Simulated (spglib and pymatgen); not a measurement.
Simulated powder pattern, Fe Kα, λ = 1.93735 Å (kinematic, ideal powder, no thermal factors, no anomalous dispersion; the 14 strongest lines at most, above 1 %, up to 2θ = 90°):

```csv
2θ (°),I/Imax (%)
34.31,59
38.47,100
38.56,54
42.26,17
42.38,55
42.42,47
49.24,22
49.38,22
58.46,36
58.59,75
58.65,35
64.16,21
66.83,17
67.09,18
```

Question: Which structure gives this pattern?
A) SmSbPd, P6₃/mmc (No. 194), a = b = 4.5971 Å, c = 7.8488 Å, α = β = 90.00°, γ = 120.00°
B) FeSb6Pd, C2/m (No. 12), a = 13.0444 Å, b = 9.2154 Å, c = 9.2485 Å, α = γ = 90.00°, β = 134.80°
C) Sb8Pd3Au, R-3, hexagonal axes (No. 148), a = b = 9.2758 Å, c = 11.4062 Å, α = β = 90.00°, γ = 120.00°
D) K3Sb2Au3, R-3m, hexagonal axes (No. 166), a = b = 6.2624 Å, c = 21.6091 Å, α = β = 90.00°, γ = 120.00°

Answer: C, Sb8Pd3Au, R-3, hexagonal axes (No. 148), a = b = 9.2758 Å, c = 11.4062 Å, α = β = 90.00°, γ = 120.00°

Other candidates: FeSb6Pd, DFT-relaxed, Materials Project mp-1224896; K3Sb2Au3, DFT-relaxed, Materials Project mp-9273; SmSbPd, DFT-relaxed, Materials Project mp-1019103.

Structure: Materials Project mp-1219480, relaxed with DFT. (spglib and pymatgen; tolerance 0.01 Å.)
